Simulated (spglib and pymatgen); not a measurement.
Space group C2/m (No. 12); a = 9.651 Å, b = 4.003 Å, c = 5.782 Å, α = 90.00°, β = 108.91°, γ = 90.00°

```
atom  site  symmetry       x       y       z
----  ----  --------  ------  ------  ------
Li      4i         m  0.2870  0.0000  0.6560
Li      2c       2/m  0.5000  0.5000  0.5000
Li      4i         m  0.3110  0.0000  0.1407
Sb      2a       2/m  0.0000  0.0000  0.0000
O       4i         m  0.1451  0.0000  0.8263
O       2b       2/m  0.0000  0.5000  0.0000
O       4i         m  0.1575  0.0000  0.3183
```

Question: Decompose the zone-centre vibrations into irreducible representations and say which are IR or Raman active.

Answer: Point group 2/m, 11 atoms in the primitive cell, 33 modes. Γ = 8Ag + 4Bg + 7Au + 14Bu. Acoustic: Au + 2Bu. IR active: 6Au + 12Bu. Raman active: 8Ag + 4Bg. Silent: none. (Labels as in phonopy's character tables, standard setting.)

Coordinates from mp-29364 of the Materials Project (computed, not measured). (spglib and pymatgen; tolerance 0.01 Å.)
